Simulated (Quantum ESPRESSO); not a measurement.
Field gradients of Cs2LiBiF6 from a PBE PAW density (pw.x of a modified build of Quantum ESPRESSO, JTH datasets) with the all-electron reconstruction of Petrilli and co-workers, 22.5 Ha, k-mesh 4×4×4 through Γ:

```xyz
10
Lattice="0.0000 4.4967 4.6330 4.4967 0.0000 4.6330 4.4967 4.4967 0.0000" Properties=species:S:1:pos:R:3 pbc="T T T"
Cs     6.7451     6.7451     6.9495
Cs     2.2484     2.2484     2.3165
Li     4.4967     4.4967     4.6330
Bi     0.0000     0.0000     0.0000
F      2.3001     4.4967     4.6330
F      6.6933     4.4967     4.6330
F      4.4967     2.3001     4.6330
F      4.4967     6.6933     4.6330
F      4.4967     4.4967     2.2948
F      4.4967     4.4967     6.9712
```
The cell was made here from a computed Materials Project entry: strained by +2 % along the cube axis and by -1 % across it, atoms relaxed (PBE without dispersion, pw.x of Quantum ESPRESSO, symmetry kept). The parent is Cs2LiBiF6 in Fm-3m; whether this form has been observed was not checked. Stability against distortions was not tested.

Vzz is the sum of three terms, each taken along its main axis: the smooth valence density, the ions (nucleus and frozen core) with the augmentation charges of all other spheres, and the all-electron minus smooth density in the atom's own sphere. The split hangs on the datasets.  Cores are frozen. Against all-electron runs on small test molecules, this scheme's |Vzz| missed by −6 to +4 % (−29 % in KF) on F. Bi had no test against all-electron runs. Spin–orbit coupling is left out, a limit on Bi.

```csv
site,smooth valence density,ions and other spheres,own sphere,Vzz (a.u.)
Bi (atom 4),-0.004,0.003,___,___
"F1 (atoms 5, 6, 7, 8)",-0.041,0.158,___,___
"F2 (atoms 9, 10)",-0.032,0.145,___,___
```

Q: Some entries are withheld; supply them.

A: 
- Bi (atom 4), own sphere: -0.160
- Bi (atom 4), Vzz (a.u.): -0.160
- F1 (atoms 5, 6, 7, 8), own sphere: 0.527
- F1 (atoms 5, 6, 7, 8), Vzz (a.u.): 0.644
- F2 (atoms 9, 10), own sphere: 0.508
- F2 (atoms 9, 10), Vzz (a.u.): 0.620
